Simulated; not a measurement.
Input and output of a self-consistent single point for Os (P-3m1, 2 atoms in the cell) (unnamed code).

Method of the run: PBE, norm-conserving files (source: dft) (plane waves; the unnamed code).

```
CELL_PARAMETERS angstrom
      1.35817    -2.35243     0.00000
      1.35817     2.35243     0.00000
      0.00000     0.00000     4.29840
ATOMIC_POSITIONS crystal
  Os 0.33333 0.66667 0.26163
  Os 0.66667 0.33333 0.75000
```

Reference input (self-consistent single point, DFT, PBE, plane waves, default PAW files): basis.ecutwfc = 420 eV; kpoints.mp_grid.grid = 14 14 8; hamiltonian.xc = pbe; hamiltonian.pseudopotentials = {kind: paw} (the program's default PAW files); scf.occupations.method = fermi_dirac; scf.occupations.width = 0.1 eV. This run's input differs from it in these lines:

Input for the unnamed code:
```diff
@@ -10,3 +10,3 @@
 basis:
-  ecutwfc: 420.0
+  ecutwfc: 2015.0
 kpoints:
@@ -17,3 +17,4 @@
   pseudopotentials:
-    kind: paw
+    kind: nc
+    source: dft
 scf:
```

Output, abridged:

```
SCF iter   1: F=—  HF=-5502.656071 eV  |F-HF|=—  |Δ(HF+E_count)|=         —  Δρ=5.95e-2  dr2=8.48e-1  ethr=3.10e-3  ⟨swp⟩=4.5  Hψ=13849  notcnv=0
all-band conjugate gradients solve this SCF's bands
preconditioner: auto → none
SCF iter   2: F=—  HF=-5502.440113 eV  |F-HF|=—  |Δ(HF+E_count)|=   2.16e-1  Δρ=3.19e-2  dr2=2.30e-1  ethr=2.65e-3  ⟨swp⟩=2.2  Hψ=5785  notcnv=0
   [... lines left out ...]
SCF iter   5: F=—  HF=-5502.368986 eV  |F-HF|=—  |Δ(HF+E_count)|=   7.07e-4  Δρ=7.46e-4  dr2=3.15e-4  ethr=9.63e-6  ⟨swp⟩=2.0  Hψ=4656  notcnv=0
SCF iter   6: F=—  HF=-5502.368915 eV  |F-HF|=—  |Δ(HF+E_count)|=   7.09e-5  Δρ=1.44e-4  dr2=9.34e-6  ethr=9.85e-7  ⟨swp⟩=2.0  Hψ=5137  notcnv=0
SCF iter   7: F=—  HF=-5502.369068 eV  |F-HF|=—  |Δ(HF+E_count)|=   1.53e-4  Δρ=1.83e-5  dr2=4.90e-8  ethr=3.13e-10  ⟨swp⟩=6.2  Hψ=21372  notcnv=0
SCF iter   8: F=-5502.369068 eV  HF=-5502.369068 eV  |F-HF|=4.55e-12  |Δ(HF+E_count)|=   2.67e-9  Δρ=3.36e-6  dr2=7.39e-10  ethr=1.53e-10  ⟨swp⟩=3.5  Hψ=12946  notcnv=0
SCF 1 converged in 8 iterations: F = -5502.369068 eV  dr2 = 7.39e-10
Free energy (F): -5502.369068 eV
Internal energy: -5502.326321 eV  (E = F + TS)
E sigma→0 (E₀):  -5502.347694 eV
Entropy (-TS):   -0.042747 eV (-21.374 meV/atom)
Fermi energy:    26.891387 eV
--- Forces (eV/Å), atoms counted from 1 ---
  atom   1  Os     0.00000000    -0.00000000    -0.96989638
  atom   2  Os     0.00000000     0.00000000     0.96989638
--- Stress (GPa, compression-positive) ---
       17.817875       0.000000       0.000000
       -0.000000      17.817875       0.000000
        0.000000       0.000000      17.960782
  P = ⅓ Tr σ = 17.8655 GPa (178.655 kbar)
  The stress holds the Pulay correction. Without it, at fixed plane waves, as pw.x and ABINIT print it: P = 17.8535 GPa
```

The run converged in 8 iterations. Against the reference run the pressure goes from 17.72 to 17.87 GPa and the largest force moves little (0.967 to 0.970 eV/Å).

The starting cell has typed, rounded lattice constants, without a prior relaxation at this level. Its lattice was rescaled by up to half a per cent. One atom was moved a little off its site on purpose. Spin polarisation is off. The unnamed code's pressure includes its estimate of the finite-basis (Pulay) stress.

Cost on one core of a shared machine: roughly 40 s.
